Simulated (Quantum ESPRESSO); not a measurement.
A self-consistent single point of LaB₆ (Pm-3m, 7 atoms in the cell) with Quantum ESPRESSO

Level of theory: PBEsol, PseudoDojo standard norm-conserving (PBESOL) pseudopotentials (plane waves; Quantum ESPRESSO).

The input file:

```fortran
&CONTROL
 calculation = 'scf',
 prefix = 'lab6',
 outdir = './tmp',
 pseudo_dir = './',
 verbosity = 'high',
 tprnfor = .true.,
 tstress = .true.,
/
&SYSTEM
 ibrav = 1,
 celldm(1) = 7.7342937596,
 nat = 7,
 ntyp = 2,
 ecutwfc = 110,
 occupations = 'smearing',
 smearing = 'marzari-vanderbilt',
 degauss = 0.019992,
/
&ELECTRONS
 conv_thr = 1e-10,
/
ATOMIC_SPECIES
La   138.9055  La.upf
B     10.8100  B.upf
ATOMIC_POSITIONS {crystal}
La    0.0000000000    0.0000000000    0.0000000000
B     0.8001200000    0.5000000000    0.5000000000
B     0.1998800000    0.5000000000    0.5000000000
B     0.5000000000    0.8001200000    0.5000000000
B     0.5000000000    0.1998800000    0.5000000000
B     0.5000000000    0.5000000000    0.8001200000
B     0.5000000000    0.5000000000    0.1998800000
K_POINTS {automatic}
6 6 6  0 0 0
```

Log, with long lists cut:

```
     G-vector sticks info
     --------------------
     sticks:   dense  smooth     PW     G-vecs:    dense   smooth      PW
     Sum        2093    2093    593                72359    72359   11019

     bravais-lattice index     =            1
     lattice parameter (alat)  =       7.7343  a.u.
     unit-cell volume          =     462.6600 (a.u.)^3
     number of atoms/cell      =            7
     number of atomic types    =            2
     number of electrons       =        29.00
     number of Kohn-Sham states=           19
     kinetic-energy cutoff     =     110.0000  Ry
     charge density cutoff     =     440.0000  Ry
     scf convergence threshold =      1.0E-10
     mixing beta               =       0.7000
     number of iterations used =            8  plain     mixing
     Exchange-correlation= PBESOL
                           (   1   4  10   8   0   0   0)

     crystal axes: (cart. coord. in units of alat)
               a(1) = (   1.000000   0.000000   0.000000 )
               a(2) = (   0.000000   1.000000   0.000000 )
               a(3) = (   0.000000   0.000000   1.000000 )

     reciprocal axes: (cart. coord. in units 2 pi/alat)
               b(1) = (  1.000000  0.000000  0.000000 )
               b(2) = (  0.000000  1.000000  0.000000 )
               b(3) = (  0.000000  0.000000  1.000000 )

     ./La.upf
     Pseudo is Norm-conserving + core correction, Zval = 11.0
     Using radial grid of 1812 points,  8 beta functions with:

     ./B.upf
     Pseudo is Norm-conserving + core correction, Zval =  3.0
     Using radial grid of 1534 points,  4 beta functions with:

     atomic species   valence    mass     pseudopotential
     La               11.00   138.90550     La( 1.00)
     B                 3.00    10.81000     B ( 1.00)

     48 Sym. Ops., with inversion, found

     point group O_h (m-3m)
     there are 10 classes
   Cartesian axes

     site n.     atom                  positions (alat units)
         1        La     tau(   1) = (   0.0000000   0.0000000   0.0000000  )
         2        B      tau(   2) = (   0.8001200   0.5000000   0.5000000  )
         3        B      tau(   3) = (   0.1998800   0.5000000   0.5000000  )
         4        B      tau(   4) = (   0.5000000   0.8001200   0.5000000  )
         5        B      tau(   5) = (   0.5000000   0.1998800   0.5000000  )
         6        B      tau(   6) = (   0.5000000   0.5000000   0.8001200  )
         7        B      tau(   7) = (   0.5000000   0.5000000   0.1998800  )

   Crystallographic axes

     site n.     atom                  positions (cryst. coord.)
         1        La     tau(   1) = (  0.0000000  0.0000000  0.0000000  )
         2        B      tau(   2) = (  0.8001200  0.5000000  0.5000000  )
         3        B      tau(   3) = (  0.1998800  0.5000000  0.5000000  )
         4        B      tau(   4) = (  0.5000000  0.8001200  0.5000000  )
         5        B      tau(   5) = (  0.5000000  0.1998800  0.5000000  )
         6        B      tau(   6) = (  0.5000000  0.5000000  0.8001200  )
         7        B      tau(   7) = (  0.5000000  0.5000000  0.1998800  )

     number of k points=    20  Marzari-Vanderbilt smearing, width (Ry)=  0.0200
                       cart. coord. in units 2pi/alat
        k(    1) = (   0.0000000   0.0000000   0.0000000), wk =   0.0092593
        k(    2) = (   0.0000000   0.0000000   0.1666667), wk =   0.0555556
        k(    3) = (   0.0000000   0.0000000   0.3333333), wk =   0.0555556
   [... 17 lines left out ...]

     Dense  grid:    72359 G-vectors     FFT dimensions: (  54,  54,  54)

     Initial potential from superposition of free atoms

     starting charge      28.9904, renormalised to      29.0000

     Self-consistent Calculation

     iteration #  1     ecut=   110.00 Ry     beta= 0.70
     Davidson diagonalization with overlap

---- Real-time Memory Report at c_bands before calling an iterative solver
           138 MiB given to the printing process from OS
           104 MiB allocation reported by mallinfo(arena+hblkhd)
------------------
     ethr =  1.00E-02,  avg # of iterations =  2.7

     total energy              =    -105.31785250 Ry
     estimated scf accuracy    <       0.98158565 Ry

     iteration #  2     ecut=   110.00 Ry     beta= 0.70
     Davidson diagonalization with overlap

---- Real-time Memory Report at c_bands before calling an iterative solver
           156 MiB given to the printing process from OS
           128 MiB allocation reported by mallinfo(arena+hblkhd)
------------------
     ethr =  3.38E-03,  avg # of iterations =  4.1

     total energy              =    -105.57329666 Ry
     estimated scf accuracy    <       0.57743290 Ry

     iteration #  3     ecut=   110.00 Ry     beta= 0.70
     Davidson diagonalization with overlap

---- Real-time Memory Report at c_bands before calling an iterative solver
           158 MiB given to the printing process from OS
           131 MiB allocation reported by mallinfo(arena+hblkhd)
------------------
     ethr =  1.99E-03,  avg # of iterations =  2.7

     total energy              =    -105.72159142 Ry
     estimated scf accuracy    <       0.00242798 Ry

   [... 8 blocks of this kind left out ...]

     iteration # 12     ecut=   110.00 Ry     beta= 0.70
     Davidson diagonalization with overlap

---- Real-time Memory Report at c_bands before calling an iterative solver
           174 MiB given to the printing process from OS
           146 MiB allocation reported by mallinfo(arena+hblkhd)
------------------
     c_bands:  3 eigenvalues not converged
     c_bands:  1 eigenvalues not converged
     c_bands:  3 eigenvalues not converged
     c_bands:  1 eigenvalues not converged
     c_bands:  1 eigenvalues not converged
     c_bands:  1 eigenvalues not converged
     ethr =  6.46E-13,  avg # of iterations = 15.3

     total energy              =    -105.75013176 Ry
     estimated scf accuracy    <          1.0E-10 Ry

     iteration # 13     ecut=   110.00 Ry     beta= 0.70
     Davidson diagonalization with overlap

---- Real-time Memory Report at c_bands before calling an iterative solver
           174 MiB given to the printing process from OS
           146 MiB allocation reported by mallinfo(arena+hblkhd)
------------------
     c_bands:  1 eigenvalues not converged
     ethr =  3.57E-13,  avg # of iterations =  4.0

     End of self-consistent calculation

          k = 0.0000 0.0000 0.0000 (  9045 PWs)   bands (ev):

   -20.1562  -3.9225  -3.9225  -3.9225  -3.1436   4.5826   5.0883   5.0883
     5.0883   5.6966   5.6966  10.7854  10.7854  10.7854  12.9000  12.9000
    12.9000  14.2915  14.2915

     occupation numbers
     1.0000   1.0000   1.0000   1.0000   1.0000   1.0000   1.0000   1.0000
     1.0000   1.0000   1.0000   1.0000   1.0000   1.0000   0.0812   0.0812
     0.0812   0.0000   0.0000

          k = 0.0000 0.0000 0.1667 (  8974 PWs)   bands (ev):

   -20.1484  -4.2925  -3.8971  -3.8971  -2.7705   3.4866   5.0580   5.0580
     5.2772   5.8152   7.0236  10.1293  10.1293  10.8754  11.8298  13.6495
    13.6495  14.3503  14.7513

     occupation numbers
     1.0000   1.0000   1.0000   1.0000   1.0000   1.0000   1.0000   1.0000
     1.0000   1.0000   1.0000   1.0000   1.0000   1.0000   1.0005   0.0000
     0.0000   0.0000   0.0000

   [... 18 blocks of this kind left out ...]

     the Fermi energy is    12.7128 ev

!    total energy              =    -105.75013176 Ry
     estimated scf accuracy    <          2.0E-11 Ry
     smearing contrib. (-TS)   =      -0.00042822 Ry
     internal energy E=F+TS    =    -105.74970355 Ry

     The total energy is F=E-TS. E is the sum of the following terms:
     one-electron contribution =      19.21929398 Ry
     hartree contribution      =       7.96127214 Ry
     xc contribution           =     -31.81727074 Ry
     ewald contribution        =    -101.11299894 Ry

     convergence has been achieved in  13 iterations

     Forces acting on atoms (cartesian axes, Ry/au):

     atom    1 type  1   force =     0.00000000    0.00000000    0.00000000
     atom    2 type  2   force =     0.00718458    0.00000000    0.00000000
     atom    3 type  2   force =    -0.00718458    0.00000000    0.00000000
     atom    4 type  2   force =     0.00000000    0.00718458    0.00000000
     atom    5 type  2   force =     0.00000000   -0.00718458    0.00000000
     atom    6 type  2   force =     0.00000000    0.00000000    0.00718458
     atom    7 type  2   force =     0.00000000    0.00000000   -0.00718458

     Total force =     0.017599     Total SCF correction =     0.000002

          total   stress  (Ry/bohr**3)                   (kbar)     P=       56.33
   0.00038292   0.00000000   0.00000000           56.33        0.00        0.00
   0.00000000   0.00038292   0.00000000            0.00       56.33        0.00
   0.00000000   0.00000000   0.00038292            0.00        0.00       56.33

   JOB DONE.
```

The run converged in 13 iterations.

The starting cell comes from a database of computed structures (which also holds hypothetical and non-ambient phases and stackings), without a prior relaxation at this level. Its lattice was rescaled by a random factor within 2.5 % of one. With a pressure of about 6 GPa the cell is away from its equilibrium volume at this level.

Cost on one core of a shared machine: roughly 2 min.
